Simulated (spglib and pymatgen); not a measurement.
This cell was written in a non-standard basis with a shifted origin.

```xyz
16
Lattice="0.1969 1.7399 -8.8270 6.6227 3.0792 5.3419 6.0143 -5.7272 3.5925" Properties=species:S:1:pos:R:3 pbc="T T T"
Bi    12.4225    -1.6236     2.6844
Bi     6.0055    -1.1695     2.6308
Sn    10.1071     0.4387    -0.2271
Sn     2.2193     0.9968    -0.2930
Sn     9.7916    -3.3359     5.5546
Sn     8.7236     2.0413     2.0035
Sn     3.5149    -1.6429    -0.7845
Sn     3.7468     1.3938    -2.8224
Sn     8.4961    -0.6961     6.0460
Sn     8.4611    -1.9929    -0.7431
Sr     2.9939     0.7974    -6.2231
Sr     6.0368    -1.4522    -3.5080
Sr     6.1783     1.5133     4.6600
Sr     6.1711     0.8531    -0.0575
Sr     9.2140    -1.3965     2.6576
Sr     5.8326    -3.8524     0.6015
```

### Question
Determine the space group and list the independent atoms.

### Answer
Tetragonal, point group 4/mmm, Pearson symbol tI32; the primitive cell holds 16 atoms. Sites, in one of the equivalent choices of origin:

Space group I4/mcm (No. 140); a = 8.999 Å, b = 8.999 Å, c = 12.866 Å, α = 90.00°, β = 90.00°, γ = 90.00°

```json
[
 {"atom": "Sr", "site": "4a", "symmetry": "422", "x": "0.0000", "y": "0.0000", "z": "0.2500"},
 {"atom": "Sr", "site": "8h", "symmetry": "m.2m", "x": "0.1631", "y": "0.3369", "z": "0.0000"},
 {"atom": "Sn", "site": "16l", "symmetry": "..m", "x": "0.3560", "y": "0.1440", "z": "0.1927"},
 {"atom": "Bi", "site": "4c", "symmetry": "4/m..", "x": "0.0000", "y": "0.0000", "z": "0.0000"}
]
```

The structure is the DFT-relaxed one (GGA, GGA+U or r2SCAN) of Materials Project entry mp-1208727. (spglib and pymatgen; tolerance 0.01 Å.)
